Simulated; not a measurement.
Defect migration in beta Si3N4: interstitial B, charge state +3. These are PBE, PAW (plane waves to 420 eV) values and carry that method's errors.

Settings of the input:

Input for a build of the program from before 0.2:
```yaml
basis:
  ecutwfc: 420
  ecutrho_ratio: 4
  xc_grid: 2
kpoints:
  mp_grid: { grid: [1, 1, 1] }
hamiltonian:
  xc: pbe
  dispersion: none
  pseudopotentials: { kind: paw }
total_charge: 3
scf:
  occupations: { method: fermi_dirac, width: 0.01 }
  n_bands: 209
  lower_state_search: "off"
neb:
  images: 5
  f_tol: 0.05
  max_iterations: 50
  parallel_images: "off"
  order_check: false
```

End of the output, shortened:

```
SCF 241 converged in 5 iterations: F = -41588.900036 eV  dr2 = 6.45e-8
SCF 242 converged in 7 iterations: F = -41588.287471 eV  dr2 = 1.67e-8
NEB iter  48: max|band force component| = 1.591e-1 eV/Å  barrier→ = 2.0065 eV  barrier← = 1.4766 eV  CI = image 3  Δτ_max = 0.0148 Å  (27 SCF iters)
SCF 243 converged in 4 iterations: F = -41588.059312 eV  dr2 = 4.06e-8
SCF 244 converged in 5 iterations: F = -41588.229642 eV  dr2 = 1.15e-8
SCF 245 converged in 4 iterations: F = -41587.390193 eV  dr2 = 8.72e-8
SCF 246 converged in 5 iterations: F = -41588.904877 eV  dr2 = 1.50e-8
SCF 247 converged in 6 iterations: F = -41588.289843 eV  dr2 = 6.09e-8
NEB iter  49: max|band force component| = 1.092e-1 eV/Å  barrier→ = 2.0065 eV  barrier← = 1.4766 eV  CI = image 3  Δτ_max = 0.0148 Å  (24 SCF iters)
SCF 248 converged in 4 iterations: F = -41588.060147 eV  dr2 = 4.45e-8
SCF 249 converged in 4 iterations: F = -41588.230170 eV  dr2 = 9.48e-8
SCF 250 converged in 4 iterations: F = -41587.390197 eV  dr2 = 1.87e-8
SCF 251 converged in 5 iterations: F = -41588.909823 eV  dr2 = 1.81e-8
SCF 252 converged in 6 iterations: F = -41588.292340 eV  dr2 = 4.96e-8
NEB iter  50: max|band force component| = 1.432e-1 eV/Å  barrier→ = 2.0065 eV  barrier← = 1.4766 eV  CI = image 3  Δτ_max = 0.0296 Å  (23 SCF iters)
Free energy (F): -41588.292340 eV
Harris-Foulkes:  -41588.292340 eV  (|F-HF|=3.35e-8)
Internal energy: -41588.292340 eV  (E = F + TS)
E sigma→0 (E₀):  -41588.292340 eV
Fermi energy:    9.278343 eV
  max |Σ_I F_I| component: 2.47e-5 eV/Å
  band table: 209 bands, the self-consistency loop's own, not solved further and not probed for missing levels
```

**Question.** The run ended here. Did the program accept it as a result?

**Answer.** No. It said: NEB band did not converge after 50 iterations: max|band force component| = 1.43e-1 eV/Å (threshold 5.0e-2); raise `neb.max_iterations` in a new run, which can start from the last band evaluated (`neb.initial_path`, with `crystal.atoms` and `neb.final_atoms` set to its first and last images), add images, or start from endpoints closer to local minima.
